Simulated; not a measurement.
# Hybrid functionals on random alloy of the monoclinic HfO2-TiO2 line, x = 0.3125 (96 atoms), part 3 of 3

Wanted: a ladder of functionals for random alloy of the monoclinic HfO2-TiO2 line, x = 0.3125 (96 atoms) at one geometry.

Kohn-Sham DFT, PBE, PAW (set soft_2), plane waves.

The cell: 22 Hf, 64 O and 10 Ti. The host structure and its lattice constant were typed by rule, without a check against the phase diagram. Sampling is at Γ alone, for a cell whose shortest periodic width is 10 Å. No spin–orbit coupling is included.

So far. Step 6 (Functional PBEsol): Forces differ from the reference by 50 meV/Å r.m.s., 6.8 % of their size; the pressure by -7.5 GPa and the gap by -0.022 eV. Step 7 (A changed input): The fault in the input: no occupation method (scf.occupations.method removed and scf.occupations.width removed). The fix is to set scf.occupations.method back to "fermi_dirac" and set scf.occupations.width back to 0.025.

## (9) The reference in detail

The comparisons rest on this run, so its electronic structure is set out here.

Neighbours are counted within 2.82 Å (O-Hf), 2.64 Å (O-Ti).

Length of the force by element and coordination:

```
element  coordination  atoms  mean length of the force (eV/Å)  spread  least  most
     Hf           all     22                             1.13   0.430  0.303  1.95
      O           all     64                             1.20   0.600  0.211  2.60
      O             3     32                             1.46   0.671  0.211  2.60
      O             4     32                            0.934   0.365  0.228  1.67
     Ti           all     10                            0.826   0.290  0.229  1.34
```

Löwdin charges by element and coordination (they lack the spilled electrons, 0.030 e an atom on average):

```csv
element,coordination,atoms,mean charge (e),spread,least,most
Hf,all,22,1.39,0.0078,1.38,1.41
O,all,64,-0.654,0.0265,-0.696,-0.610
O,3,32,-0.629,0.0083,-0.643,-0.610
O,4,32,-0.680,0.0079,-0.696,-0.664
Ti,all,10,1.42,0.0042,1.41,1.43
```

States in the cell by windows of 1 eV, zero at the Fermi level; the larger projections on atomic orbitals stand beside the total:

| from (eV) | to (eV) | total | O p | Hf d | Ti d | O s | Hf f |
| --- | --- | --- | --- | --- | --- | --- | --- |
| -18 | -17 | 90.2 | 0.3 | 7.7 | 1.8 | 75.5 | 0.5 |
| -17 | -16 | 1.9 | 0.0 | 0.1 | 0.1 | 1.6 | 0.0 |
| -16 | -12 | 0.0 | 0.0 | 0.0 | 0.0 | 0.0 | 0.0 |
| -12 | -11 | 242.2 | 1.1 | 0.1 | 0.0 | 0.2 | 240.6 |
| -11 | -10 | 65.8 | 0.3 | 0.0 | 0.0 | 0.1 | 65.3 |
| -10 | -7 | 0.0 | 0.0 | 0.0 | 0.0 | 0.0 | 0.0 |
| -7 | -6 | 16.5 | 11.5 | 3.1 | 0.5 | 0.1 | 0.1 |
| -6 | -5 | 80.3 | 57.2 | 14.3 | 4.8 | 0.6 | 0.2 |
| -5 | -4 | 66.1 | 50.1 | 7.5 | 4.7 | 0.9 | 0.3 |
| -4 | -3 | 80.2 | 66.0 | 6.2 | 4.4 | 0.8 | 0.4 |
| -3 | -2 | 90.4 | 78.5 | 5.0 | 4.1 | 0.5 | 0.3 |
| -2 | -1 | 50.5 | 46.8 | 1.3 | 1.3 | 0.1 | 0.2 |
| -1 | 0 | 0.0 | 0.0 | 0.0 | 0.0 | 0.0 | 0.0 |
| 0 | 1 | 0.4 | 0.0 | 0.0 | 0.4 | 0.0 | 0.0 |
| 1 | 2 | 44.5 | 5.4 | 1.2 | 36.7 | 0.4 | 0.0 |
| 2 | 3 | 29.3 | 4.9 | 1.7 | 20.8 | 1.2 | 0.0 |
| 3 | 4 | 34.6 | 6.7 | 10.2 | 15.5 | 1.1 | 0.0 |
| 4 | 5 | 44.0 | 6.4 | 32.6 | 2.2 | 0.6 | 0.0 |

The curve was stored every 0.10 eV, coarse against its broadening of 0.08 eV, so these counts are rough.

Between -26 and -18 eV lie 36 more states.

The stored curve holds about 820 of the 1076 electrons; the rest, give or take the few that broadening carries across the Fermi level, lie in deeper levels below its range.

The levels nearest the highest filled one (over half full), pooled over k-points and spins:

```
level less the highest filled one (eV)  occupation
                                -0.441           2
                                -0.410           2
                                -0.390           2
                                -0.183           2
                                -0.134           2
                                     0           2
                                  2.17           0
                                  2.22           0
                                  2.31           0
                                  2.35           0
                                  2.36           0
                                  2.40           0
```

Valence density in the bc plane at fractional x = 0.135, with atoms of Hf and Ti within 0.2 Å of it. It is the smooth field of the valence electrons, not physical close to the nuclei.

Ten steps, logarithmic in the rise over the least value, from '0' (0 e/Å³) to '9' (29 e/Å³), each cell a mean:
```
01111000012210011111111112110
01111244211100001112454211100
00112576520000000125898510000
00002677520000000025899620000
00001355310000000013676410000
00001111111110000001222111100
00011110011111000011110012110
43211110001111332111100001112
76521000000013665311000000025
77520000000014776310000000026
55310000000013565200000000014
11110000011111121100000011111
01111000112110001111111111100
01111344311100001112454211100
00113688631000000125898510000
00013799741000000026998510000
00002578621000000014676410000
00001233211110000011232111100
00011110011111010111110012110
54311110001112454211100001123
98621000000025897511000000137
99730000000026998510000000148
77520000000014776310000000136
33210000011111232100000011112
```
Columns run along b (10.2 Å), rows up along c (10.5 Å). Atoms in or near the plane, at fractional coordinates: Hf at (0.02, 0.10), Hf at (0.23, 0.35), Ti at (0.02, 0.61), Ti at (0.23, 0.86), Hf at (0.52, 0.10), Hf at (0.73, 0.35), Ti at (0.52, 0.60), Hf at (0.73, 0.85).

Electrostatic potential energy in the bc plane at fractional x = 0.135, with atoms of Hf and Ti within 0.2 Å of it. With pseudopotentials it is smooth inside the atoms' cores, unlike the true potential.

Ten even steps from '0' (-27 eV) to '9' (19 eV), each cell a mean:
```
88899877899999888888777899999
99987533589999999986323689999
99985100158999999872000268999
99985000158999999861010168999
99987311379999999974101479999
99998766799999999987656789999
78899999999999888999888999998
33589999999987445789999999975
00268999999973001489999999851
00158999999962000379999999840
11479999999974102589999999863
66889999999987656899999999987
99999877899999999998777899999
99987533578999999986323689999
99985100158999999862000278999
99974011037999999861010168999
99986100158999999874101479999
99998644689999999987556789999
77889888899998777888888999988
23578999999986323689999999874
00158999999862000378999999740
10048999999861010268999999730
00268999999873001478999999851
55689999999987556789999999876
```
Columns run along b (10.2 Å; values clipped at the 3rd and 97th percentile), rows up along c (10.5 Å). Atoms in or near the plane, at fractional coordinates: Hf at (0.02, 0.10), Hf at (0.23, 0.35), Ti at (0.02, 0.61), Ti at (0.23, 0.86), Hf at (0.52, 0.10), Hf at (0.73, 0.35), Ti at (0.52, 0.60), Hf at (0.73, 0.85).

Mean Löwdin charges: Hf +1.39, O -0.65, Ti +1.42 e. The largest share in the top eV of filled states is O p (93 % of the projected weight), and in the lowest eV of empty states Ti d (83 % of the projected weight).

## (10) Distances and neighbours

These statistics describe the geometry on which the runs were made.

Density 8.44 g/cm³, 11.12 Å³ an atom.

Pair distribution functions g(r), in bins of 0.2 Å:

| r (Å) | total | O-O | O-Hf | O-Ti | Hf-Hf | Hf-Ti | Ti-Ti |
| --- | --- | --- | --- | --- | --- | --- | --- |
| 1.90 | 0.40 | 0.00 | 0.85 | 1.02 | 0.00 | 0.00 | 0.00 |
| 2.10 | 3.29 | 0.00 | 7.48 | 7.25 | 0.00 | 0.00 | 0.00 |
| 2.30 | 0.93 | 0.00 | 2.06 | 2.14 | 0.00 | 0.00 | 0.00 |
| 2.50 | 1.05 | 2.36 | 0.00 | 0.00 | 0.00 | 0.00 | 0.00 |
| 2.70 | 1.07 | 2.41 | 0.00 | 0.00 | 0.00 | 0.00 | 0.00 |
| 2.90 | 1.23 | 2.75 | 0.00 | 0.00 | 0.00 | 0.00 | 0.00 |
| 3.10 | 0.13 | 0.29 | 0.00 | 0.00 | 0.00 | 0.00 | 0.00 |
| 3.30 | 0.68 | 0.42 | 0.00 | 0.00 | 5.17 | 4.16 | 2.28 |
| 3.50 | 1.14 | 1.11 | 0.56 | 0.54 | 3.21 | 3.23 | 7.12 |
| 3.70 | 1.13 | 0.75 | 1.75 | 1.79 | 0.00 | 0.14 | 0.00 |
| 3.90 | 1.55 | 1.32 | 1.33 | 1.35 | 3.46 | 2.92 | 4.44 |
| 4.10 | 0.83 | 1.18 | 0.69 | 0.62 | 0.22 | 0.00 | 0.00 |
| 4.30 | 0.99 | 0.14 | 2.07 | 2.15 | 0.00 | 0.00 | 0.00 |
| 4.50 | 1.21 | 0.67 | 1.89 | 1.86 | 0.70 | 0.58 | 0.85 |
| 4.70 | 0.73 | 0.99 | 0.66 | 0.62 | 0.00 | 0.00 | 0.00 |
| 4.90 | 0.72 | 0.27 | 1.34 | 1.38 | 0.00 | 0.00 | 0.00 |
| 5.10 | 1.06 | 1.57 | 0.28 | 0.25 | 2.04 | 2.31 | 1.96 |
| 5.30 | 1.44 | 2.12 | 0.90 | 0.95 | 0.77 | 1.19 | 0.00 |
| 5.50 | 0.82 | 0.89 | 0.98 | 0.90 | 0.00 | 0.00 | 0.00 |
| 5.70 | 1.17 | 0.99 | 1.09 | 1.12 | 2.04 | 2.59 | 1.04 |
| 5.90 | 0.66 | 0.69 | 0.65 | 0.63 | 0.56 | 0.68 | 0.74 |
| 6.10 | 0.99 | 1.24 | 0.72 | 0.75 | 0.90 | 1.35 | 0.69 |
| 6.30 | 0.97 | 1.34 | 0.52 | 0.55 | 1.29 | 1.46 | 0.65 |
| 6.50 | 1.03 | 0.53 | 1.38 | 1.34 | 1.68 | 1.61 | 1.83 |
| 6.70 | 1.21 | 1.06 | 1.36 | 1.42 | 0.98 | 1.33 | 0.57 |
| 6.90 | 0.75 | 0.32 | 1.37 | 1.30 | 0.08 | 0.00 | 0.18 |
| 7.10 | 0.93 | 1.01 | 0.79 | 0.77 | 1.20 | 1.25 | 1.16 |
| 7.30 | 1.13 | 1.27 | 0.89 | 0.88 | 1.56 | 1.64 | 1.45 |

Bonds by pair of elements; cutoffs follow the first minimum of g(r), held within bounds set by covalent radii, and pairs that aren't listed don't count as bonded:

| pair A-B | cutoff (Å) | bonds | mean length (Å) | spread (Å) | shortest (Å) | B about A | A about B |
| --- | --- | --- | --- | --- | --- | --- | --- |
| O-Hf | 2.82 | 154 | 2.12 | 0.079 | 1.97 | 2.41 | 7 |
| O-Ti | 2.64 | 70 | 2.12 | 0.08 | 1.98 | 1.09 | 7 |

How many atoms have how many bonded neighbours:

```
element  mean   3   4   7
     Hf     7   0   0  22
      O   3.5  32  32   0
     Ti     7   0   0  10
```

First main peaks of g(r), for some of the pairs, lie near 2.11 Å (O-Hf), 2.11 Å (O-Ti), 3.39 Å (Hf-Hf), 3.39 Å (Hf-Ti) and 3.43 Å (Ti-Ti). With the cutoffs above, all Hf atoms have 7, 50 % of O atoms have 3 and as many 4 and all Ti atoms have 7 bonded neighbours.

The surroundings of O89, whose charge lies farthest from its element's mean, nearest first, numbered as they follow in the input and with coordinates relative to it.

| atom | x | y | z | distance (Å) | bonds | Löwdin charge (e) | Fx | Fy | Fz (eV/Å) |
| --- | --- | --- | --- | --- | --- | --- | --- | --- | --- |
| O89 | 0.00 | 0.00 | 0.00 | 0.00 | 3 | -0.61 | -2.21 | 1.09 | -0.74 |
| Hf85 | 1.08 | -1.48 | -0.72 | 1.97 | 7 | 1.39 | 1.65 | -0.77 | 0.28 |
| Ti38 | -1.72 | 1.05 | -0.31 | 2.04 | 7 | 1.42 | 0.29 | 0.45 | -0.03 |
| Hf88 | 0.67 | 0.65 | 1.85 | 2.07 | 7 | 1.38 | 1.12 | -0.24 | 0.56 |
| O95 | 2.26 | -0.47 | 0.89 | 2.47 | 4 | -0.68 | 0.22 | 0.06 | 0.04 |
| O43 | -0.99 | 1.70 | 1.55 | 2.50 | 3 | -0.62 | -0.91 | -0.16 | -0.81 |
| O42 | -0.54 | 2.49 | -0.98 | 2.73 | 3 | -0.62 | -0.16 | 0.20 | -0.17 |
| O92 | -0.42 | -0.88 | 2.56 | 2.74 | 3 | -0.63 | -2.07 | -1.05 | -0.24 |
| O80 | 0.42 | -0.90 | -2.57 | 2.75 | 3 | -0.63 | 1.17 | 1.81 | -1.07 |
| O18 | -0.59 | -2.60 | -1.01 | 2.85 | 3 | -0.62 | -0.60 | -1.25 | 1.08 |
| O93 | 1.75 | 2.18 | 0.68 | 2.87 | 4 | -0.68 | 0.08 | 0.82 | -0.19 |
| O46 | -2.38 | -0.39 | -1.72 | 2.96 | 4 | -0.68 | 0.10 | 0.28 | 1.59 |
| O47 | -2.78 | -0.48 | 0.88 | 2.96 | 4 | -0.70 | 0.59 | -0.29 | 0.03 |

The column of bonds counts only the pairs O-Hf within 2.82 Å, O-Ti within 2.64 Å; other neighbours, such as metal atoms beside each other in a compound, aren't counted, and periodic images can show an atom twice.

## (11) What came out

| Item | Value |
| --- | --- |
| free energy per atom | -4243.0802 eV/atom |
| density | 8.444 g/cm³ |
| pressure | 4.209 GPa |
| r.m.s. force component | 0.7323 eV/Å |
| gap (highest filled to lowest empty level) | 2.175 eV |
| wall time of the 5 DFT runs | 11 min |

**Reading.** In order of size, the gap is 2.10 eV (LDA), 2.15 eV (PBEsol), 2.17 eV (PBE), 2.49 eV (r2SCAN) and 3.66 eV (HSE06). Among the changes of functional, dispersion, potentials or spin set against this reference, functional HSE06 moves the forces most, by 109 meV/Å r.m.s. (15 %). The gap changes by +1.48 eV with HSE06.

Between filled and empty levels lie 2.17 eV at Γ alone; the mesh holds the band edges only if they fold onto it, so the gap at this level can be narrower or closed. With the cutoffs above, all Hf atoms have 7, 50 % of O atoms have 3 and as many 4 and all Ti atoms have 7 bonded neighbours.

**Limits.** The geometry was built by rule, was displaced at random and isn't relaxed at this level: its force components are 0.73 eV/Å r.m.s. The pressure of 4.2 GPa belongs to a cell and atoms that aren't relaxed at this level.

Measured cost of this study's runs, whether or not they are used above (SCF and DOS, Hf11Ti5O32, 96 atoms, k-mesh 1×1×1), all on 4 threads of AMD EPYC 7B13 (Zen 3), shared host:

| level | cutoff | wall time |
| --- | --- | --- |
| PBE | 420 eV | 34 s |
| HSE06 | 420 eV | 9 min |
| r2SCAN | 500 eV | 52 s |
| LDA | 420 eV | 30 s |
| PBEsol | 420 eV | 30 s |

[Logs are printed without paths, hosts, clocks, repeated set-up lines and the standing remarks that a program may print on its own settings, such as how far it seeks lower states.]

[Hosts, paths, dates, database ids (printed as entryN), source tags and the programs' standing remarks are cut or masked in the printed files.]
